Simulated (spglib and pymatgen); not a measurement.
YCoGe in Pnma

Space group Pnma (No. 62); a = 6.993 Å, b = 4.239 Å, c = 7.219 Å, α = 90.00°, β = 90.00°, γ = 90.00°

```csv
atom,site,symmetry,x,y,z
Y,4c,.m.,0.0131,0.2500,0.7025
Co,4c,.m.,0.3398,0.2500,0.4329
Ge,4c,.m.,0.2021,0.2500,0.0988
```

How many optical modes are there at Γ, of which symmetry, and which show in IR and Raman spectra?

Point group mmm, 12 atoms in the primitive cell, 36 modes. Γ = 6Ag + 3B1g + 6B2g + 3B3g + 3Au + 6B1u + 3B2u + 6B3u. Acoustic: B1u + B2u + B3u. IR active: 5B1u + 2B2u + 5B3u. Raman active: 6Ag + 3B1g + 6B2g + 3B3g. Silent: 3Au. (Labels as in phonopy's character tables, standard setting.)

The structure is the DFT-relaxed one (GGA, GGA+U or r2SCAN) of Materials Project entry mp-1101785. (spglib and pymatgen; tolerance 0.01 Å.)
